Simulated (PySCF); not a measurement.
Gas-phase reaction: C4H8 (cyclic) + 2 O + 4 H → 2 CH3OCH3

Energies from PySCF, thermal terms from the rigid-rotor harmonic-oscillator model, ideal gas at 1 bar. 'Table' is the NASA 1993 thermochemical table (part measured, part estimated). † marks an energy on the PBE0/def2-TZVP geometry and frequencies; other levels use their own. 6-31G* has spherical d functions here. Open shells (unrestricted): O (multiplicity 3), H (multiplicity 2); the rest are closed-shell singlets. Spin-orbit splitting is ignored; it lowers the true energy and changes the entropy of O. The table's entry may be an old estimate for C4H8 (cyclic) (not checked at source).

M06-2X/def2-TZVP† gives ΔH°(298 K) = -1770.8 kJ.

Problem. What does HF/6-31G* give, and where does the table lie?

Solution. HF/6-31G*: -1120.3 kJ. Table: -1767.0 kJ.
